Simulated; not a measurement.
Run on Tc (P6_3/mmc, 2 atoms in the cell): zone-centre phonon calculation.

Method: PBEsol, default PAW files made with PBE (plane waves).

```xyz
2
Lattice="1.3632 -2.3610 0.0000 1.3632 2.3610 0.0000 0.0000 0.0000 4.3681" Properties=species:S:1:pos:R:3 pbc="T T T"
Tc     1.3632     0.7870     1.0920
Tc     1.3632    -0.7870     3.2760
```

Reference input (self-consistent single point, DFT, PBEsol, plane waves, default PAW files made with PBE): basis.ecutwfc = 500 eV; kpoints.mp_grid.grid = 14 14 8; hamiltonian.xc = pbesol; hamiltonian.pseudopotentials = {kind: paw} (the program's default PAW files); scf.occupations.method = gaussian; scf.occupations.width = 0.1 eV. This run's input differs from it in these lines:

Input for the program:
```diff
@@ -16,7 +16,5 @@
 scf:
-  occupations: { method: gaussian, width: 0.1 eV }
-output:
-  forces: true
-  eigenvalues: true
-  stress: true
+  occupations: { method: gaussian, width: 0.2 eV }
+phonons:
+  method: dfpt
```

Log, with long lists cut:

```
SCF iter   1: F=—  HF=-10675.765551 eV  |F-HF|=—  |Δ(HF+E_count)|=         —  Δρ=6.11e-2  dr2=1.01e0  ethr=3.10e-3  ⟨swp⟩=4.9  Hψ=23215  notcnv=0
all-band conjugate gradients solve this SCF's bands
preconditioner: auto → none
SCF iter   2: F=—  HF=-10675.486884 eV  |F-HF|=—  |Δ(HF+E_count)|=   2.79e-1  Δρ=3.15e-2  dr2=2.63e-1  ethr=3.10e-3  ⟨swp⟩=2.1  Hψ=8925  notcnv=0  defer=13
   [... lines left out ...]
SCF iter   5: F=—  HF=-10675.392365 eV  |F-HF|=—  |Δ(HF+E_count)|=   1.37e-6  Δρ=3.70e-5  dr2=2.73e-7  ethr=4.39e-8  ⟨swp⟩=2.2  Hψ=7900  notcnv=0  defer=13
SCF iter   6: F=—  HF=-10675.392363 eV  |F-HF|=—  |Δ(HF+E_count)|=   2.06e-6  Δρ=6.89e-6  dr2=7.14e-9  ethr=9.09e-10  ⟨swp⟩=2.8  Hψ=9652  notcnv=0  defer=13
SCF iter   7: F=—  HF=-10675.392363 eV  |F-HF|=—  |Δ(HF+E_count)|=  9.06e-10  Δρ=1.01e-6  dr2=1.08e-10  ethr=2.38e-11  ⟨swp⟩=2.2  Hψ=8056  notcnv=0  defer=13
SCF iter   8: F=-10675.392363 eV  HF=-10675.392363 eV  |F-HF|=1.82e-12  |Δ(HF+E_count)|=  5.46e-12  Δρ=5.63e-8  dr2=4.65e-13  ethr=1.00e-12  ⟨swp⟩=5.8  Hψ=22833  notcnv=0
SCF 1 converged in 8 iterations: F = -10675.392363 eV  dr2 = 4.65e-13
DFPT response loops at Γ: preconditioner auto → Kerker (q_TF=auto, 2.758 Å⁻¹) (partly filled bands, converged f_vac=0.000) …
Free energy (F): -10675.392363 eV
Internal energy: -10675.353822 eV  (E = F + TS)
E sigma→0 (E₀):  -10675.373093 eV
Entropy (-TS):   -0.038541 eV (-19.270 meV/atom)
Fermi energy:    22.672278 eV
--- Phonons (Γ-DFPT): 2 representative perturbations + reference, on 285 of 1568 k-points (Σ response iterations 6) ---
  k mesh reduced under 4 symmetry operations, with k and −k counted as one. Each operation leaves every solved displacement unchanged or reverses it
  ASR residual: 7.280e-5 → 0.000e0 eV/Å²; symmetrization residual: 1.248e-13 eV/Å²
  ASR residual per site (eV/Å²): 7.28e-5 7.28e-5
  Γ frequencies (cm⁻¹): 0.00 0.00 0.00 96.38 136.37 136.37
  non-analytic LO–TO correction: not included (Born effective charges unavailable; polar crystals: no LO–TO splitting at Γ)
```

The run converged in 8 iterations. 

Summary of the result:
```
Property                                                                  Value
--------------------------------------------------------  ---------------------
Free energy E − TS (on the zero of these files)                  -10675.3924 eV
Fermi level (on the code's own zero)                                   22.67 eV
Zone-centre frequencies (cm⁻¹; negative means imaginary)  0, 0, 0, 96, 136, 136
```

The starting cell has typed, rounded lattice constants, without a prior relaxation at this level. Its lattice was rescaled by up to half a per cent. Spin polarisation is off.

Cost on one core of a shared machine: roughly 50 s.
